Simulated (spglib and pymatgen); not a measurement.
**Rb₂MnTe₂ in Ibam**

```cif
data_Mn4Rb8Te8
_chemical_formula_sum 'Rb8 Mn4 Te8'
_space_group_name_H-M_alt 'Ibam'
_space_group_IT_number 72
_space_group_name_Hall '-I 2 2c'
_cell_length_a 7.68501
_cell_length_b 14.74650
_cell_length_c 7.12103
_cell_angle_alpha 90.000
_cell_angle_beta 90.000
_cell_angle_gamma 90.000
loop_
_atom_site_label
_atom_site_type_symbol
_atom_site_symmetry_multiplicity
_atom_site_Wyckoff_symbol
_atom_site_fract_x
_atom_site_fract_y
_atom_site_fract_z
_atom_site_occupancy
Rb1 Rb 8 j 0.32443 0.14397 0.00000 1
Mn1 Mn 4 a 0.00000 0.00000 0.25000 1
Te1 Te 8 j 0.30855 0.39555 0.00000 1
```

Question: Decompose the zone-centre vibrations into irreducible representations and say which are IR or Raman active.

Answer: Point group mmm, 10 atoms in the primitive cell, 30 modes. Γ = 4Ag + 5B1g + 3B2g + 3B3g + 2Au + 3B1u + 5B2u + 5B3u. Acoustic: B1u + B2u + B3u. IR active: 2B1u + 4B2u + 4B3u. Raman active: 4Ag + 5B1g + 3B2g + 3B3g. Silent: 2Au. (Labels as in phonopy's character tables, standard setting.)

Question: Can this crystal be polar, piezoelectric or chiral, and how many independent tensor components has it?

Answer: 
| Quantity | Result |
|---|---|
| Point group | mmm |
| Centre of inversion | yes |
| Chiral (Sohncke) group | no |
| Spontaneous polarisation | forbidden |
| Dielectric tensor | 3 independent; non-zero ε11, ε22, ε33 |
| Piezoelectric tensor | all zero |
| Elastic tensor | 9 independent; non-zero C11, C12, C13, C22, C23, C33, C44, C55, C66 |

(Cartesian frame: a along x, b in the xy plane; Voigt indices.)

Structure: Materials Project mp-8720, relaxed with DFT. Worked out with spglib and pymatgen to 0.01 Å.
